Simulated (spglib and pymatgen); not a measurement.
Space group R-3m, hexagonal axes (No. 166); a = b = 6.0433 Å, c = 14.7749 Å, α = β = 90.00°, γ = 120.00°

```
atom  site  symmetry       x       y       z
----  ----  --------  ------  ------  ------
Y       6c        3m  0.0000  0.0000  0.1216
Mg      9e      .2/m  0.0000  0.5000  0.0000
Mg      3b       -3m  0.0000  0.0000  0.5000
```

**Question.** Which lines does a powder of this crystal give with Mo Kα radiation (λ = 0.71073 Å)?

**Answer.** Simulated powder pattern, Mo Kα, λ = 0.71073 Å (kinematic, ideal powder, no thermal factors, no anomalous dispersion; the 30 strongest lines at most, above 1 %, up to 2θ = 45°):

| 2θ (°) | d (Å) | I/Imax (%) | hkl |
|---|---|---|---|
| 8.26 | 4.933 | 50 | (1 0 -1 1) |
| 8.28 | 4.925 | 12 | (0003) |
| 13.51 | 3.022 | 84 | (1 1 -2 0) |
| 13.53 | 3.018 | 83 | (1 0 -1 4) |
| 15.85 | 2.577 | 57 | (0 2 -2 1) |
| 15.86 | 2.576 | 100 | (1 1 -2 3) |
| 15.88 | 2.573 | 63 | (0 1 -1 5) |
| 16.57 | 2.467 | 19 | (2 0 -2 2) |
| 20.89 | 1.961 | 10 | (2 1 -3 1) |
| 23.51 | 1.745 | 19 | (3 0 -3 0) |
| 23.52 | 1.744 | 38 | (2 1 -3 4) |
| 23.55 | 1.742 | 18 | (0 1 -1 8) |
| 24.96 | 1.644 | 28 | (3 0 -3 3)+(0 3 -3 3) |
| 24.97 | 1.644 | 36 | (1 2 -3 5) |
| 24.98 | 1.643 | 12 | (0 2 -2 7) |
| 27.21 | 1.511 | 30 | (2 2 -4 0) |
| 27.24 | 1.509 | 29 | (2 0 -2 8) |
| 30.50 | 1.351 | 17 | (1 3 -4 4) |
| 30.53 | 1.350 | 17 | (1 2 -3 8) |
| 31.65 | 1.303 | 7.6 | (4 0 -4 1) |
| 31.66 | 1.303 | 17 | (3 1 -4 5) |
| 36.26 | 1.142 | 9.9 | (4 1 -5 0) |
| 36.26 | 1.142 | 9.9 | (3 2 -5 4) |
| 36.29 | 1.141 | 9.6 | (3 1 -4 8) |
| 36.32 | 1.140 | 9.2 | (1 1 -2 12) |
| 37.26 | 1.113 | 15 | (4 1 -5 3)+(1 4 -5 3) |
| 37.26 | 1.112 | 9.8 | (2 3 -5 5) |
| 37.28 | 1.112 | 11 | (2 2 -4 9) |
| 38.88 | 1.068 | 8.8 | (0 4 -4 8) |
| 42.22 | 0.987 | 14 | (2 4 -6 1)+(3 3 -6 3) |

Coordinates from mp-1094418 of the Materials Project (computed, not measured). Worked out with spglib and pymatgen to 0.01 Å.
